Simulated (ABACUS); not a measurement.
Input and output of a self-consistent single point for a (001) slab of TlAuO2 (cut from a parent of space group no. 194; 8 atoms in the cell) (ABACUS).

Computed with ABACUS 3.10.1 with LDA (PW92), numerical atomic orbitals TZDP (confined pseudo-atomic orbitals; energy shift 0.01 Ry), PseudoDojo 0.4 standard norm-conserving LDA (tails mended) pseudopotentials.

```
AuTlO2
1.0
    3.39707     0.00000     0.00000
   -1.69853     2.94195     0.00000
    0.00000     0.00000    22.49540
Tl Au O
2 2 4
Direct
  0.00000   0.00000   0.68417
  0.00000   0.00000   0.40587
  0.66667   0.33333   0.54502
  0.33333   0.66667   0.26672
  0.66667   0.33333   0.45498
  0.33333   0.66667   0.35676
  0.33333   0.66667   0.73328
  0.66667   0.33333   0.63506
```

Reference input (self-consistent single point, DFT, LDA (PW92), numerical atomic orbitals TZDP (confined pseudo-atomic orbitals; energy shift 0.01 Ry), PseudoDojo 0.4 standard norm-conserving LDA (tails mended) pseudopotentials): basis = TZDP numerical atomic orbitals, energy shift 0.01 Ry; KPT = Gamma 9 9 1 0 0 0; basis_type = lcao; dft_functional = PWLDA; ecutwfc = 100 Ry; smearing_method = gaussian; smearing_sigma = 0.00734986 Ry; potentials = PseudoDojo 0.4 standard norm-conserving LDA (tails mended); symmetry = 1; symmetry_prec = 1e-05; ks_solver = genelpa; scf_nmax = 100. This run's input differs from it in these lines:

```diff
@@ -12,3 +12,3 @@
 smearing_method      gaussian
-smearing_sigma       0.00734986
+smearing_sigma       0.00367493
 ks_solver            genelpa
```

Output (repeated stretches shortened):

```
 SELF-CONSISTENT
 -------------------------------------------

                  longest orb rcut (Bohr) = 8.4
   longest nonlocal projector rcut (Bohr) = 2.62
                     search radius (Bohr) = 22

                          real space grid = [ 45, 45, 288 ]
                                 init_chg = atomic

 LCAO ALGORITHM --------------- ION=   1  ELEC=   1--------------------------------

 Density error is 0.0924720820125
 E_KohnSham     -962.2913029969      -13092.6448566020
 E_Fermi        0.2627950877         3.5755105993

 LCAO ALGORITHM --------------- ION=   1  ELEC=   2--------------------------------

   [... lines left out ...]

   [... 37 blocks of this kind left out ...]

 LCAO ALGORITHM --------------- ION=   1  ELEC=  40--------------------------------

 Density error is 1.6751624063e-07
 E_KohnSham     -964.0554321447      -13116.6470650206
 E_Fermi        0.2332603903         3.1736704263

 LCAO ALGORITHM --------------- ION=   1  ELEC=  41--------------------------------

 Density error is 4.31053257601e-08
 E_KohnSham     -964.0554321719      -13116.6470653904
 E_KS(sigma->0) -964.0549682944      -13116.6407540135
 E_entropy(-TS) -0.0009277550        -0.0126227539
 E_Fermi        0.2332645982         3.1737276777
 charge density convergence is achieved
 final etot is -13116.647065 eV
 EFERMI = 3.1737276777 eV

 STATE ENERGY(eV) AND OCCUPATIONS    NSPIN == 1
   [... 51 lines left out ...]

 --------------------------------------------
 !FINAL_ETOT_IS -13116.6470653904489154 eV
 --------------------------------------------
```

The run converged in 41 iterations. Against the reference run the free energy rises by 2.0 meV/atom.

The atom-centred basis is finite, which shifts total energies against plane waves. No dipole correction was used; where the two faces of such a cut differ, images can couple through a dipole. Forces and stress are left out: the polarisation orbitals used for some of these elements are too diffuse to give them reliably, and gaps can carry the same lack. This run is one point of a test of settings, so its values need not be converged; read them against the reference run alone. The bare cut can leave dangling bonds, and the run has no spin polarisation, so a lower magnetic or reconstructed surface may exist. No clean gap shows at this smearing width and mesh (spacing up to 0.24 Å⁻¹); the mesh is coarse for partly filled bands, so the values carry mesh errors.

Cost on one core: very roughly 4 core-minutes.

The atomic orbitals were generated for these runs; they are not ABACUS's published sets and were checked against plane waves on a few crystals only.

“Tails mended”: in these copies of the files the far tail of each local potential was reset to the Coulomb form.
